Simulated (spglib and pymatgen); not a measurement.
A powder of K₃BrCl₂ is trigonal.

Simulated powder pattern, Co Kα, λ = 1.79026 Å (kinematic, ideal powder, no thermal factors, no anomalous dispersion; the 18 strongest lines at most, above 1 %, up to 2θ = 90°):

| 2θ (°) | I/Imax (%) |
|---|---|
| 9.26 | 9.2 |
| 18.58 | 2.4 |
| 26.43 | 4.1 |
| 28.06 | 6.6 |
| 32.50 | 100 |
| 38.90 | 3.7 |
| 46.60 | 33 |
| 46.65 | 33 |
| 57.92 | 5.3 |
| 58.00 | 17 |
| 61.44 | 1.4 |
| 68.07 | 10 |
| 68.85 | 1.7 |
| 77.44 | 13 |
| 77.51 | 14 |
| 86.46 | 5.3 |
| 86.56 | 11 |
| 86.59 | 5.3 |

Q: Assign Miller indices and find the cell.

A: Centring P, a = b = 4.522 Å, c = 11.091 Å, α = β = 90.00°, γ = 120.00°. Lines: 9.26° (0001), 18.58° (0002), 26.43° (1 0 -1 0), 28.06° (0 1 -1 1)+(1 0 -1 1), 32.50° (0 1 -1 2)+(1 0 -1 2), 38.90° (1 0 -1 3)+(0 1 -1 3), 46.60° (1 0 -1 4)+(0 1 -1 4), 46.65° (1 1 -2 0), 57.92° (0006), 58.00° (2 0 -2 2)+(0 2 -2 2), 61.44° (1 1 -2 4), 68.07° (0 2 -2 4)+(2 0 -2 4), 68.85° (1 1 -2 5), 77.44° (1 1 -2 6), 77.51° (1 2 -3 2)+(2 1 -3 2), 86.46° (0 1 -1 8)+(1 0 -1 8), 86.56° (2 1 -3 4)+(1 2 -3 4), 86.59° (3 0 -3 0). The structure behind the pattern has space group P-3m1 (No. 164); the lines alone need not fix it.

The structure is the DFT-relaxed one (GGA, GGA+U or r2SCAN) of Materials Project entry mp-1223790. Worked out with spglib and pymatgen to 0.01 Å.
